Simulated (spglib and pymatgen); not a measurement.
```cif
data_F28Pt4Y4
_chemical_formula_sum 'Y4 Pt4 F28'
_space_group_name_H-M_alt 'P21/c'
_space_group_IT_number 14
_space_group_name_Hall '-P 2ybc'
_cell_length_a 8.78193
_cell_length_b 5.41970
_cell_length_c 11.88005
_cell_angle_alpha 90.000
_cell_angle_beta 117.696
_cell_angle_gamma 90.000
loop_
_space_group_symop_operation_xyz
  'x, y, z'
  '-x, -y, -z'
  '-x, y+1/2, -z+1/2'
  'x, -y+1/2, z+1/2'
loop_
_atom_site_label
_atom_site_type_symbol
_atom_site_symmetry_multiplicity
_atom_site_Wyckoff_symbol
_atom_site_fract_x
_atom_site_fract_y
_atom_site_fract_z
_atom_site_occupancy
Y1 Y 4 e 0.18670 0.26160 0.26400 1
Pt1 Pt 4 e 0.27180 0.75830 0.04260 1
F1 F 4 e 0.70540 0.43210 0.08750 1
F2 F 4 e 0.27770 0.45810 0.13400 1
F3 F 4 e 0.25570 0.94200 0.17730 1
F4 F 4 e 0.47890 0.27590 0.36010 1
F5 F 4 e 0.27430 0.43350 0.45890 1
F6 F 4 e 0.02220 0.74660 0.44980 1
F7 F 4 e 0.03510 0.59690 0.23160 1
```

### Question
Do the factor-group analysis of the Γ-point phonons.

### Answer
Point group 2/m, 36 atoms in the primitive cell, 108 modes. Γ = 27Ag + 27Bg + 27Au + 27Bu. Acoustic: Au + 2Bu. IR active: 26Au + 25Bu. Raman active: 27Ag + 27Bg. Silent: none. (Labels as in phonopy's character tables, standard setting.)

Coordinates from mp-1207656 of the Materials Project (computed, not measured). Worked out with spglib and pymatgen to 0.01 Å.
